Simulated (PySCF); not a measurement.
Gas-phase reaction: SiH₄ + SiCl₄ → 2 SiH₂Cl + 2 Cl

Computed with PySCF and rigid-rotor harmonic-oscillator thermochemistry at 1 bar. † marks an energy on the PBE0/def2-TZVP geometry and frequencies. CCSD(T) freezes the core. Open shells (unrestricted): SiH₂Cl (multiplicity 2), Cl (multiplicity 2, electronic degeneracy 6); the rest are closed-shell singlets. Spin-orbit splitting is ignored; it lowers the true energy and changes the entropy of Cl. B3LYP is the form with VWN-RPA correlation. SiH₂Cl: computed as isolated molecules; such fragments, hydroxides, amides, oligomers or adducts are transient or little studied in the gas. CCSD(T) isn't extrapolated to the basis-set limit; its ΔH°(298 K) is 852.2 kJ in def2-SVP and 901.7 kJ in def2-TZVPP. The harmonic model lacks anharmonicity and excited electronic states, which grow with temperature; levels with a mode under 35 cm⁻¹ are left out.

```tsv
level	ΔE electronic, kJ	ΔH°(298 K), kJ	ΔS°(298 K), J/K	ΔG°(1200 K), kJ
B3LYP/def2-TZVP†	875	865	324	477
BLYP/def2-TZVP†	857	848	324	459
CCSD(T)/def2-SVP†	862	852	324	464
HF/def2-TZVP†	691	681	324	293
M06-2X/def2-TZVP†	923	914	324	526
PBE/def2-TZVP†	912	903	324	515
r2SCAN/def2-TZVP†	918	909	324	520
ωB97M-V/def2-TZVP†	958	948	324	560
ωB97X-V/def2-TZVP†	944	935	324	546
```
ΔH° is lowest at HF/def2-TZVP† and highest at ωB97M-V/def2-TZVP†. No reference value is set beside these.
